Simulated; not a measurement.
Input (CCSD(T)/aug-cc-pVTZ):

Input for the program:
```yaml
crystal:
  periodic: [false, false, false]
  atoms:
    - {symbol: C, position_ang: [0.41466782, 0.50158874, 0.00509006]}
    - {symbol: C, position_ang: [0.07856360, -0.84556659, -0.00881808]}
    - {symbol: O, position_ang: [0.64057280, 1.63119465, 0.01676927]}
    - {symbol: O, position_ang: [-1.12649914, -1.18078062, -0.01193652]}
    - {symbol: H, position_ang: [0.92802219, -1.53944518, -0.01629389]}
basis:
  gaussian:
    orbitals: aug-cc-pVTZ
magnetization: {spin_polarized: true, initial_magnetization: 1}
correlation: {method: ccsd_t, electrons: outside_noble_gas}
```

Output:

```
Functional definition: HF
integrals: 1.51 GiB planned
1252 factors; integrals over basis functions are off by at most 1.2e-3 eV
mean field: 0.81 GiB planned
mean field evaluation 1: about -6147.3610 eV, gradient 3.1e1 eV
mean field evaluation 2: about -6147.3623 eV, gradient 3.1e1 eV
mean field evaluation 4: about -6151.1455 eV, gradient 3.2e0 eV
mean field evaluation 8: about -6151.4476 eV, gradient 5.6e-1 eV
mean field evaluation 16: about -6151.4606 eV, gradient 1.9e-6 eV
mean field evaluation 32: about -6149.5794 eV, gradient 4.4e-1 eV
mean field evaluation 64: about -6148.2225 eV, gradient 5.8e-2 eV
mean field evaluation 96: about -6145.1579 eV, gradient 1.9e1 eV
mean field -6151.46064853 eV, -226.0620092236 hartree, gradient 1.9e-6 eV, S^2 0.843717; 3 other end points of the search recorded, 0 dependent functions left out
determinant -6151.46064853 eV, -226.0620092236 hartree, with singles and doubles -6172.15822531 eV, -226.8226311411 hartree
determinant -6149.59873491 eV, -225.9935851603 hartree, with singles and doubles -6170.22088839 eV, -226.7514353224 hartree
determinant -6149.58419945 eV, -225.9930509919 hartree, with singles and doubles -6169.87339096 eV, -226.7386650275 hartree
determinant -6148.22266083 eV, -225.9430153704 hartree, with singles and doubles -6167.73723318 eV, -226.6601626769 hartree
4 core orbitals not correlated
reference -6151.46064853 eV, -226.0620092236 hartree; 11, 10 occupied and 192, 193 virtual orbitals, 1252 factors
second order -20.20553044 eV of doubles, -0.00000000 eV of singles
coupled cluster: 4.73 GiB planned
cycle   1  -20.51291666 eV  change    -1.5e0 eV  update   2.7e-2
cycle   2  -20.57209793 eV  change   -5.9e-2 eV  update   7.3e-3
cycle   3  -20.57023413 eV  change    1.9e-3 eV  update   4.3e-3
cycle   4  -20.57363665 eV  change   -3.4e-3 eV  update   2.2e-3
cycle   5  -20.57630780 eV  change   -2.7e-3 eV  update   1.1e-3
cycle   6  -20.57807855 eV  change   -1.8e-3 eV  update   5.7e-4
cycle   7  -20.57831624 eV  change   -2.4e-4 eV  update   2.3e-4
cycle   8  -20.57843663 eV  change   -1.2e-4 eV  update   1.0e-4
cycle   9  -20.57842592 eV  change    1.1e-5 eV  update   4.6e-5
cycle  10  -20.57837435 eV  change    5.2e-5 eV  update   2.3e-5
cycle  11  -20.57838997 eV  change   -1.6e-5 eV  update   1.0e-5
coupled cluster: 4.75 GiB planned
perturbative correction -1.01387017 eV, -0.0372590416 hartree
Total energy: -6173.05290867 eV, -226.8555101481 hartree
```

It need not be the lowest isomer of its formula.
